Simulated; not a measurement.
A run for the program: R-wB97X-V/def2-TZVPP on C5H5N (SMILES c1ccncc1).

Input for the program:
```yaml
crystal:
  periodic: [false, false, false]
  atoms:
    - {symbol: C, position_ang: [-0.11680233, 1.18355680, 0.03276175]}
    - {symbol: C, position_ang: [-1.23447477, 0.36175033, -0.01317273]}
    - {symbol: C, position_ang: [-1.04436226, -1.01490288, -0.05022520]}
    - {symbol: N, position_ang: [0.15712069, -1.59209917, -0.04407098]}
    - {symbol: C, position_ang: [1.22273677, -0.79256510, 0.00018719]}
    - {symbol: C, position_ang: [1.14009148, 0.59462829, 0.03964512]}
    - {symbol: H, position_ang: [-0.22307942, 2.26045570, 0.06257784]}
    - {symbol: H, position_ang: [-2.23463742, 0.77424706, -0.02029357]}
    - {symbol: H, position_ang: [-1.89710469, -1.68471011, -0.08653760]}
    - {symbol: H, position_ang: [2.19006843, -1.28387271, 0.00435483]}
    - {symbol: H, position_ang: [2.04044352, 1.19351179, 0.07477333]}
basis:
  gaussian:
    orbitals: def2-TZVPP
hamiltonian:
  xc: {name: wB97X-V}
scf: {lower_state_search: off}
```

The head of its log:

```
WARN dft: RAYON_NUM_THREADS=6 ignored (pool sized by the plan → 6); use --threads N
Functional definition: wB97X-V
these checks for a lower state are left out or cut short: stability, starts, cluster_reference, orbital_swaps, neighbouring_geometries, increment
integrals: 0.24 GiB planned
1350 factors; their error is unknown
integrals: 0.28 GiB planned
330 factors; integrals over basis functions are off by at most 9.3e-6 eV
mean field: 2.20 GiB planned
mean field evaluation 1: about -6752.5750 eV, gradient 4.2e1 eV
mean field evaluation 2: about -6754.6977 eV, gradient 3.0e1 eV
```

What total energy does the run end on?

-248.2989 hartree.
